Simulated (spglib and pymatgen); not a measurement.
**CrF₅: one structure**

The cell below is in an arbitrary setting: basis, origin, orientation and order of atoms are not standard.

```
CELL_PARAMETERS angstrom
      0.00000     7.53083     0.00000
      0.00000    -7.53083     5.49098
      7.66414     7.53083     0.00000
ATOMIC_POSITIONS crystal
  Cr 0.27798 0.20503 0.08941
  Cr 0.43960 0.70503 0.60441
  Cr 0.26298 0.20503 0.60441
  Cr 0.45460 0.70503 0.08941
  F  0.26413 0.45503 0.69157
  F  0.59893 0.70503 0.87710
  F  0.59849 0.93192 0.53319
  F  0.96336 0.20503 0.26585
  F  0.14471 0.47814 0.53319
  F  0.41634 0.70503 0.26585
  F  0.24653 0.97814 0.53319
  F  0.30124 0.20503 0.42797
  F  0.95345 0.95503 0.00225
  F  0.01727 0.47814 0.16063
  F  0.70031 0.43192 0.53319
  F  0.11865 0.20503 0.81672
  F  0.11909 0.97814 0.16063
  F  0.76413 0.95503 0.69157
  F  0.55827 0.20503 0.87710
  F  0.45345 0.45503 0.00225
  F  0.57287 0.43192 0.16063
  F  0.47105 0.93192 0.16063
  F  0.15931 0.70503 0.81672
  F  0.75422 0.70503 0.42797
```

Task: Determine the space group and list the independent atoms.

Result: Orthorhombic, point group mmm, Pearson symbol oP24; the primitive cell holds 24 atoms. Sites, in one of the equivalent choices of origin:

Space group Pbcm (No. 57); a = 7.6641 Å, b = 7.5308 Å, c = 5.4910 Å, α = 90.00°, β = 90.00°, γ = 90.00°

```csv
atom,site,symmetry,x,y,z
Cr,4d,..m,0.2575,0.4117,0.2500
F,4d,..m,0.4698,0.4797,0.2500
F,4d,..m,0.0811,0.2735,0.2500
F,4c,2..,0.3447,0.2500,0.0000
F,8e,1,0.1863,0.5509,0.0231
```

Structure: Materials Project mp-639662, relaxed with DFT. By spglib and pymatgen, symprec 0.01 Å.
